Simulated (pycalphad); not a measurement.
Source of the numbers: pycalphad with the COST 507 light-alloy database (1999); pressure 1 atm. The data set is of 1999 and partly superseded. Phase fractions are per mole of atoms.

**Question.** Give the equilibrium state of Al-29.78Ti (at.%) at 727 °C.

**Answer.** AL2TI, fraction 0.571, with 33.3 Ti at.%; AL3M_D022, fraction 0.429, with 25.0 Ti at.%.

**Question.** Give the equilibrium state of Al-29.78Ti (at.%) at 1007 °C.

**Answer.** 
```
T = 1280.00 K, P = 101325 Pa, N = 1 mol of atoms
G = -87627 J/mol, H = -8270 J/mol, S = 62.00 J/(mol K)  (SER reference)
chemical potentials (J/mol): Al -76310, Ti -114311
phase             fraction      x(Al)      x(Ti)
AL11TI5             0.6617     0.6800     0.3200
AL3M_D022           0.3383     0.7456     0.2544
```

Database names, with the compositions (at.%) that they take in these runs: AL11TI5: Al 68 Ti 32; AL3M_D022: Al 72-75 Ti 25-28; AL2TI: Al 67 Ti 33.
